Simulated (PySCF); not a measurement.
Gas-phase reaction: 2 GeH₂F₂ + GeH₄ ⇌ Ge₃H₈ + 2 F₂

Method: PySCF energies plus ideal-gas RRHO corrections (1 bar). † marks an energy on the PBE0/def2-TZVP geometry and frequencies; other levels use their own. 6-31G* has spherical d functions here. All species are closed-shell singlets. B3LYP is the form with VWN-RPA correlation. Ge: all electrons, no relativistic terms. GeH₂F₂: computed as isolated molecules; such fragments, hydroxides, amides, oligomers or adducts are transient or little studied in the gas. The harmonic model lacks anharmonicity and excited electronic states, which grow with temperature; levels with a mode under 35 cm⁻¹ are left out. Internal rotation in Ge₃H₈ is treated as a harmonic vibration of one conformer, which makes the entropy rough.

```tsv
level	ΔE electronic, kJ	ΔH°(298 K), kJ	ΔS°(298 K), J/K	ΔG°(1600 K), kJ
B3LYP/def2-TZVP†	1247	1243	19	1194
HF/6-31G*	1329	1324	18	1274
M06-2X/def2-TZVP†	1349	1345	19	1296
PBE/def2-TZVP†	1171	1167	19	1118
PBE0/def2-QZVP†	1239	1235	19	1186
PBE0/def2-SVP†	1202	1198	19	1149
ωB97M-V/def2-TZVP†	1251	1247	19	1198
ωB97X-V/def2-TZVP†	1252	1248	19	1199
```
ΔH° is lowest at PBE/def2-TZVP† and highest at M06-2X/def2-TZVP†. No reference value is set beside these.
